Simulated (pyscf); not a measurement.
One four-centre exchange on the singlet surface with elements of a group swapped. ωB97M-D3(BJ)/def2-TZVP, kJ/mol, from the separated reactants. Single points on ωB97X-D3(BJ)/def2-SVP structures (PySCF, gas phase).

| step | barrier | reaction energy | imaginary mode (i cm⁻¹) |
|---|---|---|---|
| HO–Ti(OH)(OH)–O–SiH₃ + HF -> HO–SiH₃ + HO–Ti(OH)(OH)–F | -9.4 | -32.5 | 502 |
| HO–Ti(OH)(OH)–O–SiH₃ + HCl → HO–Ti(OH)(OH)–Cl + HO–SiH₃ | ___ | ___ | 635 |

Task: Some entries are withheld; supply them.

Result: 
- HO–Ti(OH)(OH)–O–SiH₃ + HCl → HO–Ti(OH)(OH)–Cl + HO–SiH₃, barrier: 15.3
- HO–Ti(OH)(OH)–O–SiH₃ + HCl → HO–Ti(OH)(OH)–Cl + HO–SiH₃, reaction energy: -11.6

Row 1: On the reactant side the descent ends in a bound adduct, 38.8 kJ/mol under the separated species and 26.1 kJ/mol under the saddle at ωB97X-D3(BJ)/def2-TZVP. On the product side the descent ends in an adduct with a O–Si, O–Ti contact (not fully relaxed), 40.8 kJ/mol under the separated species and 52.4 kJ/mol under the saddle at ωB97X-D3(BJ)/def2-TZVP. Row 2: On the reactant side the descent ends in a complex (not fully relaxed), 26.5 kJ/mol under the separated species and 28.9 kJ/mol under the saddle at ωB97X-D3(BJ)/def2-TZVP. On the product side the descent ends in an adduct with a O–Ti contact (not fully relaxed), 52.2 kJ/mol under the separated species and 69.4 kJ/mol under the saddle at ωB97X-D3(BJ)/def2-TZVP. Each row is the saddle that its search found.
